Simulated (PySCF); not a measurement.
Computed with PySCF with TPSSh-D3(BJ)/def2-TZVP // PBE-D3(BJ)/def2-SVP. Isolated molecules, 0 K electronic values unless said otherwise. One relaxed conformer stands for a flexible species; it need not be the lowest. 

Reference species: [Zr(OH)4] (neutral, multiplicity 1).

| Property | Result |
|---|---|
| HOMO–LUMO gap | 7.31 eV |
| charge on the central atom (Mulliken) | 1.85 e |

Changed species: [Zr(NH2)4] (4 of 4 OH replaced by NH2; the reference has 0 of 4 OH replaced by NH2).

Task: Predict the effect on the HOMO–LUMO gap and charge on the central atom (Mulliken).

Result: the HOMO–LUMO gap decreases by 1.73 eV, to 5.58 eV; the charge on the central atom (Mulliken) falls by 0.13 e, to 1.72 e.
